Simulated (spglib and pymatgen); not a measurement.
A powder of TaTiAlC is trigonal.

Simulated powder pattern, Cu Kα, λ = 1.54184 Å (kinematic, ideal powder, no thermal factors, no anomalous dispersion; the 18 strongest lines at most, above 1 %, up to 2θ = 90°):

| 2θ (°) | I/Imax (%) |
|---|---|
| 6.39 | 100 |
| 12.79 | 16 |
| 25.75 | 4.4 |
| 32.35 | 4.5 |
| 33.51 | 9.3 |
| 34.15 | 12 |
| 36.01 | 14 |
| 38.93 | 44 |
| 39.05 | 8.5 |
| 42.74 | 7.9 |
| 47.27 | 3.6 |
| 52.39 | 7.4 |
| 58.02 | 4.2 |
| 59.91 | 8.9 |
| 64.12 | 3.7 |
| 70.67 | 6.9 |
| 73.78 | 6.6 |
| 73.87 | 7.9 |

Q: Assign Miller indices and find the cell.

A: Centring P, a = 3.0878 Å, b = 3.0878 Å, c = 13.8384 Å, α = 90.00°, β = 90.00°, γ = 120.00°. Lines: 6.39° (0001), 12.79° (0002), 25.75° (0004), 32.35° (0005), 33.51° (1 0 -1 0), 34.15° (0 1 -1 1)+(1 0 -1 1), 36.01° (0 1 -1 2)+(1 0 -1 2), 38.93° (1 0 -1 3)+(0 1 -1 3), 39.05° (0006), 42.74° (1 0 -1 4)+(0 1 -1 4), 47.27° (1 0 -1 5)+(0 1 -1 5), 52.39° (0 1 -1 6)+(1 0 -1 6), 58.02° (0 1 -1 7)+(1 0 -1 7), 59.91° (1 1 -2 0), 64.12° (0 1 -1 8)+(1 0 -1 8), 70.67° (1 0 -1 9)+(0 1 -1 9), 73.78° (0 2 -2 3)+(2 0 -2 3), 73.87° (1 1 -2 6). The structure behind the pattern has space group P-3m1 (No. 164); the lines alone need not fix it.

The structure is the DFT-relaxed one (GGA, GGA+U or r2SCAN) of Materials Project entry mp-1217909. Analysis: spglib and pymatgen, 0.01 Å.
